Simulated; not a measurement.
A run for the program: U-CCSD(T)/cc-pV(T+d)Z on SiF, 2S+1 = 2, a point of a bond scan (R = 3.723 Å). Files ending in .json are basis or fitting sets from the Basis Set Exchange.

Input for the program:
```yaml
crystal:
  periodic: [false, false, false]
  atoms:
    - {symbol: Si, position_ang: [-0.00000000, -0.00000000, -0.63347173]}
    - {symbol: F, position_ang: [0.00000000, 0.00000000, 3.08993433]}
basis:
  gaussian:
    orbitals: cc-pV_T+d_Z.json
magnetization: {spin_polarized: true, initial_magnetization: 1}
correlation: {method: ccsd_t, electrons: outside_noble_gas}
scf: {omitted_lower_state_checks: [cluster_reference]}
```

The head of its log:

```
WARN dft: RAYON_NUM_THREADS=1 ignored (pool sized by the plan → 1); use --threads N
Functional definition: HF
these checks for a lower state are left out or cut short: cluster_reference
integrals: 0.06 GiB planned
428 factors; integrals over basis functions are off by at most 5.0e-4 eV
mean field: 0.11 GiB planned
mean field evaluation 1: about -10558.8416 eV, gradient 3.0e1 eV
mean field evaluation 2: about -10558.8425 eV, gradient 3.0e1 eV
mean field evaluation 4: about -10561.8854 eV, gradient 8.3e0 eV
mean field evaluation 8: about -10562.5262 eV, gradient 2.3e-1 eV
mean field evaluation 16: about -10564.4845 eV, gradient 3.4e0 eV
mean field evaluation 32: about -10565.1662 eV, gradient 5.3e-4 eV
mean field evaluation 64: about -10565.1216 eV, gradient 1.3e0 eV
mean field evaluation 96: about -10565.1133 eV, gradient 6.8e-1 eV
mean field evaluation 128: about -10565.1144 eV, gradient 3.3e-2 eV
mean field evaluation 160: about -10565.1675 eV, gradient 4.0e-2 eV
mean field evaluation 192: about -10565.1616 eV, gradient 3.3e-1 eV
mean field evaluation 224: about -10565.1210 eV, gradient 5.8e-3 eV
mean field evaluation 256: about -10564.8920 eV, gradient 2.3e-5 eV
mean field evaluation 288: about -10565.1570 eV, gradient 3.6e-1 eV
mean field evaluation 320: about -10565.1154 eV, gradient 6.3e-1 eV
mean field evaluation 352: about -10565.1134 eV, gradient 5.0e-3 eV
mean field evaluation 384: about -10565.1135 eV, gradient 2.6e-6 eV
mean field evaluation 416: about -10564.8997 eV, gradient 2.6e-1 eV
mean field -10565.16808561 eV, -388.2627658179 hartree, gradient 9.5e-6 eV, S^2 1.758785; 25 other end points of the search recorded, 0 dependent functions left out
6 core orbitals not correlated
reference -10565.16808561 eV, -388.2627658179 hartree; 6, 5 occupied and 57, 58 virtual orbitals, 428 factors
```

### Question
What total energy does the run end on?

### Answer
-388.5569 hartree (reference determinant -388.2628, T1 diagnostic 0.028). Its determinant has ⟨S²⟩ = 1.76, a mixture of spin states.
